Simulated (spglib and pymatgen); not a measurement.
## La2Ni2I in P-6m2

Space group P-6m2 (No. 187); a = 4.1222 Å, b = 4.1222 Å, c = 8.8589 Å, α = 90.00°, β = 90.00°, γ = 120.00°

| atom | site | symmetry | x | y | z |
|---|---|---|---|---|---|
| La | 2g | 3m. | 0.0000 | 0.0000 | 0.2077 |
| Ni | 1c | -6m2 | 0.3333 | 0.6667 | 0.0000 |
| Ni | 1e | -6m2 | 0.6667 | 0.3333 | 0.0000 |
| I | 1f | -6m2 | 0.6667 | 0.3333 | 0.5000 |

Task: Decompose the zone-centre vibrations into irreducible representations and say which are IR or Raman active.

Result: Point group -6m2, 5 atoms in the primitive cell, 15 modes. Γ = A1' + 4E' + 4A2'' + E''. Acoustic: E' + A2''. IR active: 3E' + 3A2''. Raman active: A1' + 3E' + E''. Silent: none. (Labels as in phonopy's character tables, standard setting.)

Coordinates from mp-1070264 of the Materials Project (computed, not measured). Worked out with spglib and pymatgen to 0.01 Å.
